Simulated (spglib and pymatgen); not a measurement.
## Ti$_{3}$PbO$_{7}$: a form to analyse

```
CELL_PARAMETERS angstrom
      6.60951     0.00000     0.00000
      0.00000     3.81524     0.00000
     -1.52446     0.00000    10.65276
ATOMIC_POSITIONS crystal
  Ti 0.55100 0.75000 0.89860
  Ti 0.44900 0.25000 0.10140
  Ti 0.69290 0.75000 0.56480
  Ti 0.30710 0.25000 0.43520
  Ti 0.25320 0.75000 0.65540
  Ti 0.74680 0.25000 0.34460
  Pb 0.00460 0.75000 0.15030
  Pb 0.99540 0.25000 0.84970
  O  0.47470 0.75000 0.07360
  O  0.52530 0.25000 0.92640
  O  0.74420 0.75000 0.38270
  O  0.25580 0.25000 0.61730
  O  0.35620 0.75000 0.47900
  O  0.64380 0.25000 0.52100
  O  0.83270 0.75000 0.94410
  O  0.16730 0.25000 0.05590
  O  0.95530 0.75000 0.62910
  O  0.04470 0.25000 0.37090
  O  0.56540 0.75000 0.71420
  O  0.43460 0.25000 0.28580
  O  0.24980 0.75000 0.82460
  O  0.75020 0.25000 0.17540
```

**Question.** Convert this structure to an XYZ file.

**Answer.** 
```xyz
22
Lattice="6.6095 0.0000 0.0000 0.0000 3.8152 0.0000 -1.5245 0.0000 10.6528" Properties=species:S:1:pos:R:3 pbc="T T T"
Ti     2.2720     2.8614     9.5726
Ti     2.8131     0.9538     1.0802
Ti     3.7187     2.8614     6.0167
Ti     1.3663     0.9538     4.6361
Ti     0.6744     2.8614     6.9818
Ti     4.4107     0.9538     3.6709
Pb    -0.1987     2.8614     1.6011
Pb     5.2838     0.9538     9.0517
O      3.0253     2.8614     0.7840
O      2.0597     0.9538     9.8687
O      4.3354     2.8614     4.0768
O      0.7497     0.9538     6.5760
O      1.6241     2.8614     5.1027
O      3.4610     0.9538     5.5501
O      4.0645     2.8614    10.0573
O      1.0206     0.9538     0.5955
O      5.3550     2.8614     6.7017
O     -0.2700     0.9538     3.9511
O      2.6482     2.8614     7.6082
O      2.4368     0.9538     3.0446
O      0.3940     2.8614     8.7843
O      4.6911     0.9538     1.8685
```

Structure: Materials Project mp-504427, relaxed with DFT. Analysis: spglib and pymatgen, 0.01 Å.
